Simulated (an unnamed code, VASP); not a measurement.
# BAs: VASP beside the unnamed code

Aim: how closely do two programs agree when they are given the same cell, functional and k mesh? The cell is taken from a series of runs on this material, whose earlier steps may have relaxed, scaled, displaced or heated it; both programs get it as it stands.

Program: the unnamed code. Level of theory: plane waves, with VASP 6.6.1 beside it; LDA. Results are calculated unless marked as measured.

### 1. The structure

It takes space group F-43m (No. 216, cubic). Conventional cell: a = 4.732 Å, b = 4.732 Å, c = 4.732 Å, α = 90.00°, β = 90.00°, γ = 90.00°. Nearest to B lie 4 As at 2.05 Å. Nearest to As lie 4 B at 2.05 Å. Farther neighbours are not listed.

Structure file:

```xyz
8
Lattice="4.7320 0.0000 0.0000 0.0000 4.7320 0.0000 0.0000 0.0000 4.7320" Properties=species:S:1:pos:R:3 pbc="T T T"
B     0.0000    0.0000    0.0000
B     2.3660    2.3660    0.0000
B     2.3660    0.0000    2.3660
B     0.0000    2.3660    2.3660
As    1.1830    1.1830    1.1830
As    3.5490    3.5490    1.1830
As    3.5490    1.1830    3.5490
As    1.1830    3.5490    3.5490
```

### 2. VASP: relaxation of cell and atoms, LDA

The relaxed volume is the usual yardstick between codes: in a stiff, nearly cubic crystal its relative difference is about their pressure difference at one cell divided by the bulk modulus.

Lines of VASP's logs that name or quote its potential files are left out.

Input file INCAR:

```
SYSTEM = BAs
PREC = Accurate
ENCUT = 500
EDIFF = 1E-07
NELM = 120
ISMEAR = 0
SIGMA = 0.01
LREAL = .FALSE.
ALGO = Normal
GGA = CA
NBANDS = 24
LORBIT = 11
LWAVE = .FALSE.
LCHARG = .FALSE.
ISIF = 3
IBRION = 2
NSW = 80
EDIFFG = -0.005
LASPH = .TRUE.
GGA_COMPAT = .FALSE.
NELMIN = 4
EFERMI = MIDGAP
KPAR = 2
```

Input file POSCAR:

```
BAs
1.0
    4.7320030000      0.0000000000      0.0000000000
    0.0000000000      4.7320030000      0.0000000000
    0.0000000000      0.0000000000      4.7320030000
B As
4 4
Direct
    0.0000000000      0.0000000000      0.0000000000
    0.4999998943      0.4999998943      0.0000000000
    0.4999998943      0.0000000000      0.4999998943
    0.0000000000      0.4999998943      0.4999998943
    0.2500000528      0.2500000528      0.2500000528
    0.7499999472      0.7499999472      0.2500000528
    0.7499999472      0.2500000528      0.7499999472
    0.2500000528      0.7499999472      0.7499999472
```

Input file KPOINTS:

```
Automatic mesh
0
Gamma
6 6 6
0 0 0
```

The projector-augmented-wave data sets are B and As (LDA family, release 64).

On the command line:

```
mpirun -np 2 vasp_std
```

Numbers of over 12 decimals in the logs are rounded to 6 here.

Output:

```text
[banner, memory and clock lines left out]
running    2 mpi-ranks, on    1 nodes
 distrk:  each k-point on    1 cores,    2 groups
 distr:  one band on    1 cores,    1 groups

 POSCAR found type information on POSCAR B As
 POSCAR found :  2 types and       8 ions
 LDA part: xc-table for (Slater(with rela. corr.)+CA(PZ))
 , standard interpolation
 POSCAR, INCAR and KPOINTS ok, starting setup
 FFT: planning ... GRIDC
 FFT: planning ... GRID_SOFT
 FFT: planning ... GRID
 WAVECAR not read
 entering main loop
       N       E                     dE             d eps       ncg     rms          rms(c)
DAV:   1     0.963877096683E+02    0.96388E+02   -0.13299E+04   960   0.113E+03
DAV:   2    -0.477114032623E+02   -0.14410E+03   -0.13445E+03  1344   0.188E+02
DAV:   3    -0.547631385134E+02   -0.70517E+01   -0.69971E+01  1224   0.423E+01
DAV:   4    -0.548394301690E+02   -0.76292E-01   -0.76125E-01  1240   0.454E+00
DAV:   5    -0.548405855139E+02   -0.11553E-02   -0.11548E-02  1208   0.495E-01    0.105E+01
DAV:   6    -0.520993881830E+02    0.27412E+01   -0.53401E+00  1112   0.996E+00    0.504E+00
DAV:   7    -0.517590339028E+02    0.34035E+00   -0.85952E-01  1304   0.408E+00    0.172E+00
DAV:   8    -0.517042024090E+02    0.54831E-01   -0.82746E-02  1240   0.141E+00    0.278E-01
DAV:   9    -0.517036992388E+02    0.50317E-03   -0.43116E-03  1224   0.345E-01    0.987E-02
DAV:  10    -0.517037391243E+02   -0.39885E-04   -0.73391E-04  1256   0.111E-01    0.418E-02
DAV:  11    -0.517037265605E+02    0.12564E-04   -0.82074E-05  1176   0.467E-02    0.214E-02
DAV:  12    -0.517037259377E+02    0.62279E-06   -0.53576E-06  1200   0.111E-02    0.108E-03
DAV:  13    -0.517037259454E+02   -0.76961E-08   -0.29199E-07  1008   0.215E-03
   1 F= -.51703726E+02 E0= -.51703726E+02  d E =-.517037E+02
 curvature:   0.00 expect dE= 0.000E+00 dE for cont linesearch  0.000E+00
 trial: gam= 0.00000 g(F)=  0.778E-42 g(S)=  0.758E-02 ort = 0.000E+00 (trialstep = 0.100E+01)
 search vector abs. value=  0.758E-02
 bond charge predicted
       N       E                     dE             d eps       ncg     rms          rms(c)
DAV:   1    -0.517096511198E+02   -0.59252E-02   -0.12751E-01  1112   0.206E+00    0.355E-01
DAV:   2    -0.517060253348E+02    0.36258E-02   -0.57568E-03  1136   0.386E-01    0.206E-01
DAV:   3    -0.517046496432E+02    0.13757E-02   -0.41281E-03  1136   0.256E-01    0.760E-02
DAV:   4    -0.517046007944E+02    0.48849E-04   -0.17178E-04  1200   0.691E-02    0.561E-02
DAV:   5    -0.517045749263E+02    0.25868E-04   -0.46280E-05  1176   0.313E-02    0.275E-02
DAV:   6    -0.517045724151E+02    0.25111E-05   -0.16031E-05  1176   0.155E-02    0.280E-03
DAV:   7    -0.517045721185E+02    0.29668E-06   -0.80601E-07  1120   0.460E-03    0.185E-03
DAV:   8    -0.517045721107E+02    0.77900E-08   -0.54161E-08   672   0.111E-03
   2 F= -.51704572E+02 E0= -.51704572E+02  d E =-.846165E-03
 trial-energy change:   -0.000846  1 .order   -0.000860   -0.007581    0.005861
 step:   0.5624(harm=  0.5640)  dis= 0.00000  next Energy=   -51.705855 (dE=-0.213E-02)
 bond charge predicted
       N       E                     dE             d eps       ncg     rms          rms(c)
DAV:   1    -0.517068247774E+02   -0.22527E-02   -0.24516E-02  1104   0.906E-01    0.156E-01
DAV:   2    -0.517061325955E+02    0.69218E-03   -0.11206E-03  1120   0.170E-01    0.912E-02
DAV:   3    -0.517058683683E+02    0.26423E-03   -0.79805E-04  1160   0.113E-01    0.343E-02
DAV:   4    -0.517058590931E+02    0.92752E-05   -0.32809E-05  1168   0.302E-02    0.257E-02
DAV:   5    -0.517058540447E+02    0.50484E-05   -0.90935E-06  1112   0.138E-02    0.123E-02
DAV:   6    -0.517058535519E+02    0.49271E-06   -0.31402E-06  1176   0.688E-03    0.128E-03
DAV:   7    -0.517058534909E+02    0.61083E-07   -0.15031E-07   624   0.204E-03
   3 F= -.51705853E+02 E0= -.51705853E+02  d E =-.212755E-02
 curvature:  -0.28 expect dE=-0.145E-07 dE for cont linesearch -0.145E-07
 trial: gam= 0.00000 g(F)=  0.720E-42 g(S)=  0.516E-07 ort =-0.198E-04 (trialstep = 0.912E+00)
 search vector abs. value=  0.517E-07
 reached required accuracy - stopping structural energy minimisation
```

Parts of OUTCAR (step 2):

```text
ion  position               nearest neighbor table
   1  0.000  0.000  0.000-   5 2.05   6 2.05   7 2.05   8 2.05
   2  0.500  0.500  0.000-   5 2.05   7 2.05   8 2.05   6 2.05
   3  0.500  0.000  0.500-   5 2.05   6 2.05   8 2.05   7 2.05
   4  0.000  0.500  0.500-   5 2.05   6 2.05   7 2.05   8 2.05
   5  0.250  0.250  0.250-   2 2.05   3 2.05   4 2.05   1 2.05
   6  0.750  0.750  0.250-   3 2.05   4 2.05   1 2.05   2 2.05
   7  0.750  0.250  0.750-   2 2.05   4 2.05   1 2.05   3 2.05
   8  0.250  0.750  0.750-   2 2.05   3 2.05   1 2.05   4 2.05

  LATTYP: Found a simple cubic cell.
 ALAT       =     4.7320030000

 Subroutine GETGRP returns: Found 24 space group operations
 (whereof 24 operations were pure point group operations)

The static configuration has the point symmetry T_d .

 Found     20 irreducible k-points:

   k-points           NKPTS =     20   k-points in BZ     NKDIM =     20   number of bands    NBANDS=     24

   dimension x,y,z NGX =    36 NGY =   36 NGZ =   36
   dimension x,y,z NGXF=    72 NGYF=   72 NGZF=   72

   ENCUT  =  500.0 eV  36.75 Ry    6.06 a.u.   8.63  8.63  8.63*2*pi/ulx,y,z

   NELECT =      32.0000    total number of electrons

 k-points in reciprocal lattice and weights: Automatic mesh
   0.00000000  0.00000000  0.00000000       0.005
   0.16666667  0.00000000  0.00000000       0.028
   0.33333333  0.00000000  0.00000000       0.028
   0.50000000  0.00000000  0.00000000       0.014
   0.16666667  0.16666667  0.00000000       0.056
   0.33333333  0.16666667  0.00000000       0.111
   0.50000000  0.16666667  0.00000000       0.056
   0.33333333  0.33333333  0.00000000       0.056
   0.50000000  0.33333333  0.00000000       0.056
[...]
0.50000000  0.50000000  0.33333333       0.028
   0.50000000  0.50000000  0.50000000       0.005

 average (electrostatic) potential at core
       1 -31.6726       2 -31.6727       3 -31.6727       4 -31.6727       5 -51.7678
       6 -51.7678       7 -51.7678       8 -51.7678

 E-fermi :   6.9595

 k-point     1 :       0.0000    0.0000    0.0000
  band No.  band energies     occupation
    ...
     12       2.2375      2.00000
     13       2.2375      2.00000
     14       6.4053      2.00000
     15       6.4053      2.00000
     16       6.4053      2.00000
     17       7.7261      0.00000
     18       7.7261      0.00000
     19       7.7261      0.00000
     20       7.7943      0.00000
     21       7.7943      0.00000
    ...

 k-point     2 :       0.1667    0.0000    0.0000
  band No.  band energies     occupation
    ...
     12       2.3976      2.00000
     13       2.3976      2.00000
     14       5.7062      2.00000
     15       5.7645      2.00000
     16       5.7645      2.00000
     17       7.5137      0.00000
     18       8.4019      0.00000
     19       8.4989      0.00000
     20       8.4990      0.00000
     21       8.5030      0.00000
    ...

 k-point     3 :       0.3333    0.0000    0.0000
  band No.  band energies     occupation
    ...
     12       2.8718      2.00000
     13       2.8718      2.00000
     14       4.1606      2.00000
     15       4.6517      2.00000
     16       4.6517      2.00000
     17       7.6144      0.00000
     18       8.6082      0.00000
     19       9.4711      0.00000
     20      10.1535      0.00000
     21      10.1535      0.00000
    ...

  Total       -0.0016880     -0.0016880     -0.0016880      0.0000000      0.0000000      0.0000000
  in kB       -0.0253572     -0.0253572     -0.0253572      0.0000000      0.0000000      0.0000000
  external PRESSURE =      -0.0253572 kB  Pullay stress =       0.0000000 kB

  energy-cutoff  :      500.00
  volume of cell :      106.66
      direct lattice vectors                 reciprocal lattice vectors
     4.742392859 -0.000000000  0.000000000     0.210864015 -0.000000000 -0.000000000
     0.000000000  4.742392859 -0.000000000     0.000000000  0.210864015  0.000000000
     0.000000000 -0.000000000  4.742392859    -0.000000000  0.000000000  0.210864015

 POSITION                                       TOTAL-FORCE (eV/Angst)
 -----------------------------------------------------------------------------------
      0.00000      0.00000      0.00000        -0.000000      0.000000      0.000000
      2.37120      2.37120      0.00000         0.000000      0.000000     -0.000000
      2.37120     -0.00000      2.37120         0.000000      0.000000      0.000000
      0.00000      2.37120      2.37120         0.000000     -0.000000     -0.000000
      1.18560      1.18560      1.18560        -0.000000     -0.000000     -0.000000
      3.55679      3.55679      1.18560        -0.000000      0.000000     -0.000000
      3.55679      1.18560      3.55679        -0.000000     -0.000000      0.000000
      1.18560      3.55679      3.55679        -0.000000      0.000000     -0.000000
 -----------------------------------------------------------------------------------
    total drift:                                0.000086      0.000086      0.000086

  FREE ENERGIE OF THE ION-ELECTRON SYSTEM (eV)
  ---------------------------------------------------
  free  energy   TOTEN  =       -51.7058534909 eV

  energy  without entropy=      -51.7058534909  energy(sigma->0) =      -51.70585349

 reached required accuracy - stopping structural energy minimisation

 total charge
# of ion       s       p       d       tot
------------------------------------------
    1        0.654   1.205   0.000   1.858
    2        0.654   1.205   0.000   1.858
    3        0.654   1.205   0.000   1.858
    4        0.654   1.205   0.000   1.858
    5        1.178   1.692   0.091   2.961
    6        1.178   1.692   0.091   2.961
    7        1.178   1.692   0.091   2.961
    8        1.178   1.692   0.091   2.961
--------------------------------------------------
tot          7.329  11.587   0.363  19.278

[... 3 further parts left out ...]
```

The run keeps the 24 symmetry operations of its start, so it cannot find a distortion of lower symmetry.

(Part 1 of 2 ends here.)

[Lines on the potential files, build, host, timing and source positions are cut from VASP's logs without a mark.]

[Logs are printed without paths, hosts, clocks, repeated set-up lines and the standing remarks that a program may print on its own settings, such as how far it seeks lower states.]

[Hosts, paths, dates, database ids (printed as entryN), source tags and the programs' standing remarks are cut or masked in the printed files.]

[VASP runs that did not converge can be left out without a line of their own.]
